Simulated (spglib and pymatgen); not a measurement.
Space group P4/nmm, origin choice 1 (No. 129); a = 4.6326 Å, b = 4.6326 Å, c = 9.8064 Å, α = 90.00°, β = 90.00°, γ = 90.00°

```json
[
 {"atom": "Ba", "site": "2c", "symmetry": "4mm", "x": "0.5000", "y": "0.0000", "z": "0.3595"},
 {"atom": "Cd", "site": "2a", "symmetry": "-4m2", "x": "0.0000", "y": "0.0000", "z": "0.0000"},
 {"atom": "Sb", "site": "2c", "symmetry": "4mm", "x": "0.0000", "y": "0.5000", "z": "0.1846"},
 {"atom": "F", "site": "2b", "symmetry": "-4m2", "x": "0.5000", "y": "0.5000", "z": "0.5000"}
]
```

Task: List all atoms of the conventional cell.

Result: 8 atoms, in fractional coordinates:

```
atom       x       y       z
----  ------  ------  ------
Ba    0.0000  0.5000  0.6405
Ba    0.5000  0.0000  0.3595
Cd    0.0000  0.0000  0.0000
Cd    0.5000  0.5000  0.0000
Sb    0.0000  0.5000  0.1846
Sb    0.5000  0.0000  0.8154
F     0.0000  0.0000  0.5000
F     0.5000  0.5000  0.5000
```

Structure: Materials Project mp-1078693, relaxed with DFT. Analysis: spglib and pymatgen, 0.01 Å.
